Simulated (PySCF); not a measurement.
Gas-phase reaction: 2 GeH2 + 2 C3H8 ⇌ 2 CH3GeH3 + C4H8 (cyclic)

Energies from PySCF, thermal terms from the rigid-rotor harmonic-oscillator model, ideal gas at 1 bar. † marks an energy on the PBE0/def2-TZVP geometry and frequencies. MP2 and CCSD(T) freeze the core. All species are closed-shell singlets. Ge: all electrons, no relativistic terms. GeH2: computed as isolated molecules; such fragments, hydroxides, amides, oligomers or adducts are transient or little studied in the gas. MP2 isn't extrapolated to the basis-set limit. CCSD(T) isn't extrapolated to the basis-set limit.

```json
[
 {"level": "BLYP/def2-TZVP†", "ΔH°(298 K), kJ": "[?]"},
 {"level": "CCSD(T)/def2-SVP†", "ΔH°(298 K), kJ": "-180"},
 {"level": "M06-2X/def2-TZVP†", "ΔH°(298 K), kJ": "-188"},
 {"level": "MP2/def2-TZVPP†", "ΔH°(298 K), kJ": "-249"},
 {"level": "PBE0/def2-SVP†", "ΔH°(298 K), kJ": "[?]"}
]
```

What belongs in the gaps?


- BLYP/def2-TZVP†, ΔH°(298 K), kJ: -129
- PBE0/def2-SVP†, ΔH°(298 K), kJ: -210
